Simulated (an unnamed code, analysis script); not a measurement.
## MnF2: magnetic anisotropy by several levels: cost of one run

unnamed code; unnamed-code DFT on spinors with self-consistent spin-orbit coupling, moments typed along an axis; LDA, PAW set soft_1; PAW set soft_1. The cell holds 12 atoms.

File input.yaml:

```yaml
crystal:
  lattice:
    - [4.8738, 0.0, 0.0]
    - [0.0, 4.8738, 0.0]
    - [0.0, 0.0, 6.6214]
  atoms:
    - { symbol: Mn, position: [0.0, 0.0, 0.0], spin: 4.12, spin_axis: [0.707107, 0.707107, 0.0] }
    - { symbol: Mn, position: [0.0, 0.0, 0.5], spin: 4.12, spin_axis: [-0.707107, -0.707107, 0.0] }
    - { symbol: Mn, position: [0.5, 0.5, 0.25], spin: 4.12, spin_axis: [0.707107, 0.707107, 0.0] }
[... 3 atom lines left out ...]
    - { symbol: F, position: [0.1947, 0.8053, 0.25] }
    - { symbol: F, position: [0.1947, 0.8053, 0.75] }
    - { symbol: F, position: [0.6947, 0.6947, 0.0] }
    - { symbol: F, position: [0.6947, 0.6947, 0.5] }
    - { symbol: F, position: [0.8053, 0.1947, 0.25] }
    - { symbol: F, position: [0.8053, 0.1947, 0.75] }
kpoints:
  mp_grid: { grid: [3, 3, 2] }
hamiltonian:
  xc: lda
  pseudopotentials: { kind: paw_fr, paw: { folder: soft_1 }, xc_functional: pbe }
scf:
  occupations: { method: fermi_dirac, width: 0.05 }
  max_iter: 120
  convergence: { dr2_threshold: 1.0e-08 }
  lower_state_search: "off"
basis:
  ecutwfc: 420.0
magnetization:
  noncollinear: true
  spin_orbit: true
output:
  hubbard: { sites: [{ species: Mn, l: d }] }
```

Launch:

```sh
dft run input.yaml --threads 1 --pin off --max-ram 2560MiB --backend cpu --events-out ev --progress --plain --runs-dir out
```

For reference, a run of the same kind (12 atoms, 12 k-points, 140 bands, 3,051 plane waves and two-component spinors; 13 SCF cycles) took 3.5 min and 1 GiB on the same hardware.

Q: Estimate wall time and peak memory on 1 thread of Arm Neoverse V1, shared host.

A cutoff of 420 eV is a sphere of radius 10.5 Å⁻¹, so a cell of 157 Å³ holds about V·G³/6π² = 3,074 plane waves. Symmetry cuts the 3×3×2 mesh from 18 to 8 points. The run has 8 k-points, 140 bands, 3,051 plane waves and two-component spinors. Taking the work of a cycle as k-points × spins × bands × plane waves, that is 0.67 times the reference, or 2.4 min at the reference's 13 cycles. The run needed 15 SCF cycles, which makes it about 2.7 min. One copy of the wavefunctions takes 0.1 GiB at 16 bytes a coefficient, against 0.15 GiB in the reference; grids, projectors and work arrays come on top. Measured: about 2.5 min, with a peak of 0.92 GiB. The estimate holds within 25 %.

[Logs and program files are shortened in this print: banners, set-up blocks, solver, clock and traceback lines can be left out without a mark of their own.]

[Logs are printed without paths, hosts, clocks, repeated set-up lines and the standing remarks that a program may print on its own settings, such as how far it seeks lower states.]

[Hosts, paths, dates, database ids (printed as entryN), source tags and the programs' standing remarks are cut or masked in the printed files.]
